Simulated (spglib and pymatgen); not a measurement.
## LuGePt in Pnma

Space group Pnma (No. 62); a = 6.8470 Å, b = 4.3015 Å, c = 7.5047 Å, α = 90.00°, β = 90.00°, γ = 90.00°

| atom | site | symmetry | x | y | z |
|---|---|---|---|---|---|
| Lu | 4c | .m. | 0.0027 | 0.2500 | 0.2960 |
| Ge | 4c | .m. | 0.1907 | 0.2500 | 0.9109 |
| Pt | 4c | .m. | 0.2070 | 0.7500 | 0.0841 |

Q: Describe the stacking of atomic layers parallel to (110) and the surface mesh of an ideal cut.

A: Surface mesh 7.505 Å × 8.086 Å, angle 90.0°, area 60.68 Å². The stacking repeats (up to a lateral shift) every 3.642 Å. Layers (atoms within 0.1 Å grouped), per mesh:

| layer | height (Å) | atoms | gap to next (Å) |
|---|---|---|---|
| 1 | 0.03 | Ge Pt | 0.37 |
| 2 | 0.40 | Pt Ge | 0.72 |
| 3 | 1.13 | Lu2 | 0.72 |
| 4 | 1.85 | Ge Pt | 0.37 |
| 5 | 2.22 | Pt Ge | 0.72 |
| 6 | 2.95 | Lu2 | 0.72 |

Coordinates from mp-13580 of the Materials Project (computed, not measured). (spglib and pymatgen; tolerance 0.01 Å.)
